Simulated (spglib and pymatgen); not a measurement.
This cell was written in a non-standard basis with a shifted origin.

```cif
data_O24Ta4Tb4Ti4
_chemical_formula_sum 'O24 Ta4 Tb4 Ti4'
_space_group_name_H-M_alt 'P 1'
_space_group_IT_number 1
_cell_length_a 13.36208
_cell_length_b 14.35665
_cell_length_c 9.11705
_cell_angle_alpha 50.577
_cell_angle_beta 62.870
_cell_angle_gamma 110.583
loop_
_space_group_symop_operation_xyz
  'x, y, z'
loop_
_atom_site_label
_atom_site_type_symbol
_atom_site_fract_x
_atom_site_fract_y
_atom_site_fract_z
_atom_site_occupancy
O1 O 0.02770 0.09238 0.92886 1
O2 O 0.58890 0.15548 0.88856 1
O3 O 0.49350 0.24028 0.42336 1
O4 O 0.23320 0.65448 0.45526 1
O5 O 0.11520 0.01028 0.71376 1
O6 O 0.85680 0.60628 0.06206 1
O7 O 0.38340 0.04028 0.41926 1
O8 O 0.49400 0.67708 0.16816 1
O9 O 0.00090 0.01438 0.53366 1
O10 O 0.75150 0.99828 0.40736 1
O11 O 0.85680 0.68548 0.48286 1
O12 O 0.38340 0.30468 0.65486 1
O13 O 0.49350 0.32488 0.83876 1
O14 O 0.11520 0.79828 0.42576 1
O15 O 0.60770 0.11928 0.40596 1
O16 O 0.58890 0.60048 0.94356 1
O17 O 0.12420 0.37368 0.02726 1
O18 O 0.23320 0.39008 0.21966 1
O19 O 0.02770 0.54118 0.98006 1
O20 O 0.49400 0.88908 0.45616 1
O21 O 0.12420 0.45288 0.44806 1
O22 O 0.60770 0.67428 0.35096 1
O23 O 0.75150 0.08288 0.82276 1
O24 O 0.00090 0.56558 0.48246 1
Ta1 Ta 0.85260 0.24808 0.99706 1
Ta2 Ta 0.27360 0.95628 0.36786 1
Ta3 Ta 0.85260 0.03528 0.70986 1
Ta4 Ta 0.27360 0.16908 0.65506 1
Tb1 Tb 0.09960 0.18318 0.05636 1
Tb2 Tb 0.50940 0.50398 0.82576 1
Tb3 Tb 0.09960 0.59418 0.14536 1
Tb4 Tb 0.50940 0.09298 0.73676 1
Ti1 Ti 0.33500 0.73178 0.51576 1
Ti2 Ti 0.76080 0.44218 0.87956 1
Ti3 Ti 0.33500 0.51638 0.23116 1
Ti4 Ti 0.76080 0.65758 0.16416 1
```

Problem. Reduce this cell to its standard setting and name the space group.

Solution. Orthorhombic, point group mm2, Pearson symbol oP36; the primitive cell holds 36 atoms. Sites, in one of the equivalent choices of origin:

Space group Pna2₁ (No. 33); a = 11.0902 Å, b = 5.2506 Å, c = 7.4533 Å, α = 90.00°, β = 90.00°, γ = 90.00°

```tsv
atom	site	symmetry	x	y	z
Tb	4a	1	0.0445	0.5451	0.2485
Ti	4a	1	0.1423	0.0371	0.9919
Ta	4a	1	0.1436	0.0395	0.5071
O	4a	1	0.4725	0.2594	0.0423
O	4a	1	0.4744	0.2634	0.4583
O	4a	1	0.1178	0.1749	0.7523
O	4a	1	0.2077	0.3790	0.0665
O	4a	1	0.2104	0.3837	0.4345
O	4a	1	0.1440	0.9394	0.2486
```

Coordinates from mp-1217522 of the Materials Project (computed, not measured). (spglib and pymatgen; tolerance 0.01 Å.)
